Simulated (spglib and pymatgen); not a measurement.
```cif
data_Hf4Pb4S12
_chemical_formula_sum 'Hf4 Pb4 S12'
_space_group_name_H-M_alt 'Pnma'
_space_group_IT_number 62
_space_group_name_Hall '-P 2ac 2n'
_cell_length_a 9.13466
_cell_length_b 3.76010
_cell_length_c 14.04024
_cell_angle_alpha 90.000
_cell_angle_beta 90.000
_cell_angle_gamma 90.000
loop_
_atom_site_label
_atom_site_type_symbol
_atom_site_symmetry_multiplicity
_atom_site_Wyckoff_symbol
_atom_site_fract_x
_atom_site_fract_y
_atom_site_fract_z
_atom_site_occupancy
Hf1 Hf 4 c 0.16462 0.25000 0.04924 1
Pb1 Pb 4 c 0.02240 0.25000 0.67365 1
S1 S 4 c 0.01074 0.25000 0.89626 1
S2 S 4 c 0.17212 0.25000 0.49115 1
S3 S 4 c 0.26995 0.25000 0.21304 1
```

**Question.** Do the factor-group analysis of the Γ-point phonons.

**Answer.** Point group mmm, 20 atoms in the primitive cell, 60 modes. Γ = 10Ag + 5B1g + 10B2g + 5B3g + 5Au + 10B1u + 5B2u + 10B3u. Acoustic: B1u + B2u + B3u. IR active: 9B1u + 4B2u + 9B3u. Raman active: 10Ag + 5B1g + 10B2g + 5B3g. Silent: 5Au. (Labels as in phonopy's character tables, standard setting.)

Structure: Materials Project mp-22147, relaxed with DFT. By spglib and pymatgen, symprec 0.01 Å.
